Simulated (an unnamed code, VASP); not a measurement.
## Cross-check of BF between VASP and the unnamed code

One calculation is typed for both programs; each brings its own data sets and cutoff. How far apart do they land? The cell is generated by rule, not measured, and may not be a known phase. The cell comes out of the VASP series on this material, whose earlier steps may have relaxed, scaled or displaced it; both programs get it as it stands.

Program: the unnamed code. Level of theory: plane waves, with VASP 6.6.1 beside it; relaxation of cell and atoms at PBE. Results are calculated unless marked as measured.

## (1) The starting structure

It takes space group Pmmm (No. 47, orthorhombic). The conventional cell has a = 2.186 Å, b = 2.240 Å, c = 3.209 Å, α = 90.00°, β = 90.00°, γ = 90.00°. Nearest to B lie 2 F at 1.60 Å. Nearest to F lie 2 B at 1.60 Å. Farther neighbours and most contacts between anions are not listed.

As a file:

```cif
data_structure
_symmetry_space_group_name_H-M 'Pmmm'
_symmetry_Int_Tables_number 47
_cell_length_a 2.1864
_cell_length_b 2.2402
_cell_length_c 3.2095
_cell_angle_alpha 90.000
_cell_angle_beta 90.000
_cell_angle_gamma 90.000
_cell_volume 15.72
loop_
_atom_site_label
_atom_site_type_symbol
_atom_site_symmetry_multiplicity
_atom_site_Wyckoff_symbol
_atom_site_fract_x
_atom_site_fract_y
_atom_site_fract_z
_atom_site_occupancy
B1 B 1 a 0.00000 0.00000 0.00000 1
F1 F 1 c 0.00000 0.00000 0.50000 1
```

## (2) the unnamed code: relaxation of cell and atoms, PBE

The unnamed code runs on its default PAW (the set named soft_2) files.

The relaxed volume is the usual yardstick between codes: its relative difference is about their pressure difference at one cell divided by the bulk modulus.

input.yaml

```yaml
crystal:
  lattice:
    - [2.18635944, 0.0, 0.0]
    - [0.0, 2.24019761, 0.0]
    - [0.0, 0.0, 3.20948864]
  atoms:
    - { symbol: B, position: [0.0, 0.0, 0.0] }
    - { symbol: F, position: [0.0, 0.0, 0.5] }
hamiltonian:
  xc: pbe
  pseudopotentials: { kind: paw }
kpoints:
  mp_grid: { grid: [10, 10, 7] }
scf:
  occupations: { method: fermi_dirac, width: 0.05 }
relax:
  f_tol: 0.01
  max_steps: 60
  cell: { stress_tol: 0.05 }
output:
  forces: true
  stress: true
```

Started as:

```console
$ dft run input.yaml --threads 4 --pin off --max-ram 9216MiB --backend cpu --events-out ev --progress --plain --runs-dir out
```

Numbers of over 12 decimals in the logs are rounded to 6 here.

The log of the run:

```text
Engine: dft, aarch64-unknown-linux-gnu
Pseudopotentials: kind: paw
Pseudopotential: B, paw, valence charge 3, recommended cutoff 420 eV (normal), B.paw
Pseudopotential: F, paw, valence charge 7, recommended cutoff 420 eV (normal), F.paw
Functional definition: PBE
  parameter kappa = 0.804
  parameter beta = 0.066725
  exchange = pbe_x(kappa = kappa, mu = beta*pi^2/3)
  correlation = pbe_c(beta = beta)
Crystal: 2 atoms, lattice volume = 15.720 Å³
Basis set: ecut = 420 eV, 319 PW (Γ), exchange–correlation on 30×30×48 points (8 copies of the dense FFT grid, shifted against one another)
Bands: 9, of which v1, the nominal top of the filled ones, is band 5 counted from 1 (4 counted from 0)
Symmetry: 8 space group operations
Space group: Pmmm (ITA 47), of the structure as read, at distance tolerance 2.5e-5 Å
k-points: 144 of 700
Non-local potential: B, projectors of the file, l = 0: 2, l = 1: 2, l = 2: 1
Non-local potential: F, projectors of the file, l = 0: 2, l = 1: 2, l = 2: 1
PAW form: soft (Blöchl's): semilocal exchange-correlation on the pseudo side does not see the compensation charge
PAW one-centre angular grid: B, 110 points (default); XC on 64 Gauss nodes
PAW one-centre angular grid: F, 110 points (default); XC on 64 Gauss nodes
Initial density: superposition of atomic densities (neutral atoms: chi_scale 0, normalization atom), corrected by the library's trained network
Initial wavefunctions: pseudopotential atomic-orbital guess
Functional: x = pbe(κ = 0.804, μ = 0.219515), c = pbe(β = 0.066725)
SCF iter   1: F=—  HF=-961.455525 eV  |F-HF|=—  |Δ(HF+E_count)|=         —  Δρ=9.90e-3  dr2=9.09e-3  ethr=1.77e-3  ⟨swp⟩=4.2  Hψ=7631  notcnv=0
preconditioner: auto → none  [metal: Δε(μ)=0.014 eV  Ē_g=19.252 eV  σ=0.050 eV  W_gap=0.07  n_scr=2 (ndim 8)  ℏωp=29.6 eV  f_vac=0.000  D(μ)=0.35/eV (n_scr^D=2)  sad-step TF]
SCF iter   2: F=—  HF=-961.455561 eV  |F-HF|=—  |Δ(HF+E_count)|=   3.66e-5  Δρ=5.65e-3  dr2=3.45e-3  ethr=9.09e-5  ⟨swp⟩=1.7  Hψ=2567  notcnv=0
SCF iter   3: F=—  HF=-961.455911 eV  |F-HF|=—  |Δ(HF+E_count)|=   3.50e-4  Δρ=6.93e-4  dr2=7.20e-5  ethr=3.45e-5  ⟨swp⟩=3.0  Hψ=2551  notcnv=0
SCF iter   4: F=—  HF=-961.456647 eV  |F-HF|=—  |Δ(HF+E_count)|=   7.36e-4  Δρ=1.72e-4  dr2=2.30e-6  ethr=7.20e-7  ⟨swp⟩=2.3  Hψ=1985  notcnv=0
iter 5 did not close the SCF: its close was put off for the readings that it lacked (scf_convergence_deferred on its scf_iter line)
SCF iter   5: F=-961.456648 eV  HF=-961.456647 eV  |F-HF|=7.92e-9  |Δ(HF+E_count)|=   3.98e-7  Δρ=1.89e-5  dr2=2.32e-8  ethr=2.30e-8  ⟨swp⟩=2.6  Hψ=2061  notcnv=0
SCF iter   6: F=-961.456648 eV  HF=-961.456648 eV  |F-HF|=1.55e-10  |Δ(HF+E_count)|=   1.12e-8  Δρ=3.35e-6  dr2=8.22e-10  ethr=2.32e-10  ⟨swp⟩=1.5  Hψ=4149  notcnv=0
SCF 1 converged in 6 iterations: F = -961.456648 eV  dr2 = 8.22e-10
  greatest PAW one-centre occupation: 0.933 electrons in one spin orbital (limit 2), on the F atom at site 1 (counted from 0), in its partial waves of l = 0
relax step   1: F+E_penalty+E_count = -961.45664750 eV  Δ(F+E_penalty+E_count) = +0.000e0 eV  max|allowed force component| = 0.000e0 eV/Å  Δτ_max = 0.0000 Å  P = +1.356 GPa  Ω = 15.720 Å³  (6 SCF iters, dr2 threshold 1.00e-7 eV, accepted)
[... from here on, the SCF cycles and remarks between the steps are left out ...]
relax step   2: F+E_penalty+E_count = -961.45707808 eV  Δ(F+E_penalty+E_count) = -4.306e-4 eV  max|allowed force component| = 6.163e-32 eV/Å  Δτ_max = 0.0000 Å  P = +0.803 GPa  Ω = 15.760 Å³  energy of the carried Pulay correction = -1.838e-4 eV  (6 SCF iters, dr2 threshold 2.00e-7 eV, accepted)
relax step   3: F+E_penalty+E_count = -961.45719347 eV  Δ(F+E_penalty+E_count) = -1.154e-4 eV  max|allowed force component| = 1.972e-31 eV/Å  Δτ_max = 0.0000 Å  P = -0.003 GPa  Ω = 15.817 Å³  energy of the carried Pulay correction = -4.309e-4 eV  (6 SCF iters, dr2 threshold 2.00e-7 eV, accepted)
relax step   4: F+E_penalty+E_count = -961.45721085 eV  Δ(F+E_penalty+E_count) = -1.738e-5 eV  max|allowed force component| = 4.930e-32 eV/Å  Δτ_max = 0.0000 Å  P = +0.002 GPa  Ω = 15.815 Å³  energy of the carried Pulay correction = -4.181e-4 eV  (6 SCF iters, dr2 threshold 1.91e-8 eV, accepted)
relax step   5: F+E_penalty+E_count = -961.45186088 eV  Δ(F+E_penalty+E_count) = +5.350e-3 eV  max|allowed force component| = 1.613e-29 eV/Å  Δτ_max = 0.0000 Å  P = +1.960 GPa  Ω = 15.599 Å³  energy of the carried Pulay correction = +7.876e-4 eV  (6 SCF iters, dr2 threshold 1.64e-8 eV, rejected (line search))
relax step   6: F+E_penalty+E_count = -961.45740095 eV  Δ(F+E_penalty+E_count) = -1.901e-4 eV  max|allowed force component| = 5.239e-32 eV/Å  Δτ_max = 0.0000 Å  P = -0.037 GPa  Ω = 15.796 Å³  energy of the carried Pulay correction = -3.082e-4 eV  (7 SCF iters, accepted)
relax step   7: F+E_penalty+E_count = -961.45615681 eV  Δ(F+E_penalty+E_count) = +1.244e-3 eV  max|allowed force component| = 1.063e-28 eV/Å  Δτ_max = 0.0000 Å  P = -0.818 GPa  Ω = 15.894 Å³  energy of the carried Pulay correction = -9.196e-4 eV  (6 SCF iters, dr2 threshold 5.58e-8 eV, rejected (line search))
relax step   8: F+E_penalty+E_count = -961.45744567 eV  Δ(F+E_penalty+E_count) = -4.472e-5 eV  max|allowed force component| = 1.541e-33 eV/Å  Δτ_max = 0.0000 Å  P = -0.047 GPa  Ω = 15.792 Å³  energy of the carried Pulay correction = -2.948e-4 eV  (6 SCF iters, accepted)
relax step   9: F+E_penalty+E_count = -961.45751315 eV  Δ(F+E_penalty+E_count) = -6.748e-5 eV  max|allowed force component| = 6.163e-33 eV/Å  Δτ_max = 0.0000 Å  P = +0.014 GPa  Ω = 15.781 Å³  energy of the carried Pulay correction = -2.313e-4 eV  (6 SCF iters, dr2 threshold 2.77e-8 eV, accepted)
relax step  10: F+E_penalty+E_count = -961.45782929 eV  Δ(F+E_penalty+E_count) = -3.161e-4 eV  max|allowed force component| = 4.314e-32 eV/Å  Δτ_max = 0.0000 Å  P = +0.070 GPa  Ω = 15.781 Å³  stress off target by 1.48e-1 GPa  SCF on the basis re-selected at this cell (its energy is not comparable with the rows above)  (6 SCF iters)
relax step  11: F+E_penalty+E_count = -961.45782479 eV  Δ(F+E_penalty+E_count) = +4.498e-6 eV  max|allowed force component| = 4.930e-32 eV/Å  Δτ_max = 0.0000 Å  P = -0.006 GPa  Ω = 15.785 Å³  energy of the carried Pulay correction = -2.086e-5 eV  (6 SCF iters, dr2 threshold 5.47e-8 eV, accepted)
relax step  12: F+E_penalty+E_count = -961.45781552 eV  Δ(F+E_penalty+E_count) = +9.268e-6 eV  max|allowed force component| = 4.622e-32 eV/Å  Δτ_max = 0.0000 Å  P = -0.005 GPa  Ω = 15.785 Å³  stress off target by 2.02e-2 GPa  SCF on the basis re-selected at this cell (its energy is not comparable with the rows above)  (6 SCF iters)
basis re-selected at this cell: Δ(F+E_penalty+E_count) = +9.268e-6 eV, ΔP = +0.001 GPa vs the last step (what re-selecting the basis moved, of the pressure what is left beyond the Pulay correction that the steps carried, after the strain that the cell walked since its last selection, with what the two solves' SCF thresholds leave and, on support functions, any second-order correction that the steps lacked; it is no m [...]
SCF converged after 6 iterations
Free energy (F): -961.457816 eV
Harris-Foulkes:  -961.457816 eV  (|F-HF|=3.41e-12)
Internal energy: -961.455338 eV  (E = F + TS)
E sigma→0 (E₀):  -961.456577 eV
Entropy (-TS):   -0.002478 eV (-1.239 meV/atom)
Fermi energy:    7.611477 eV
--- Per-component energies (eV) ---
  E_band       = -22.625750
  E_kinetic    = 249.360448
  E_local      = -584.864593  (includes V_loc(G=0)·N_el)
  E_nonlocal   = 85.365900
  E_hartree    = 216.660669
  E_xc         = -109.269819
  E_vxc        = -137.146217  (∫ρ·V_xc dr)
  E_paw        = -278.978403  (= ΣΔE_a)
  E_vpaw       = -68.664636  (= ΣTr[D̂ρ^β])
  E_aug_tail   = 0.001979  (compensation charges beyond the density's cutoff)
  E_ewald      = -539.731518
  E_smearing   = -0.002478  (= −TS)
  E_closure    = -0.000000  (closes the sum)
  Σ components = -961.457816   (vs F -961.457816, Δ=0.00e0)
--- Forces (eV/Å), atoms counted from 1 ---
  atom   1  B      0.00000000     0.00000000     0.00000000
  atom   2  F      0.00000000     0.00000000     0.00000000
  max |Σ_I F_I| component: 1.05e-31 eV/Å
--- Stress (GPa, compression-positive) ---
        0.012275      -0.000000       0.000000
       -0.000000      -0.020198      -0.000000
        0.000000      -0.000000      -0.007000
  P = ⅓ Tr σ = -0.0050 GPa (-0.050 kbar)
--- Relaxed structure (10 steps of the walk, 8 accepted, 2 SCFs on fresh bases) ---
  F+E_penalty+E_count = -961.45781552 eV   max|allowed force component| = 4.622e-32 eV/Å   (the final SCF, on the basis selected at the relaxed cell)
  cell:  # Å, volume = 15.7854 Å³
    - [2.211206, 0.0, 0.0]
    - [0.0, 2.212877, 0.0]
    - [0.0, 0.0, 3.226045]
  atoms:
    - { symbol: B, position: [0.0, 0.0, 0.0] }
    - { symbol: F, position: [0.0, 0.0, 0.5] }
```

It took 6.1 s on 4 threads of Arm Neoverse V2, shared host; peak memory 0.29 GiB.

(Continued in part 2 of 2.)

[Lines on the potential files, build, host, timing and source positions are cut from VASP's logs without a mark.]

[Logs are printed without paths, hosts, clocks, repeated set-up lines and the standing remarks that a program may print on its own settings, such as how far it seeks lower states.]

[Hosts, paths, dates, database ids (printed as entryN), source tags and the programs' standing remarks are cut or masked in the printed files.]
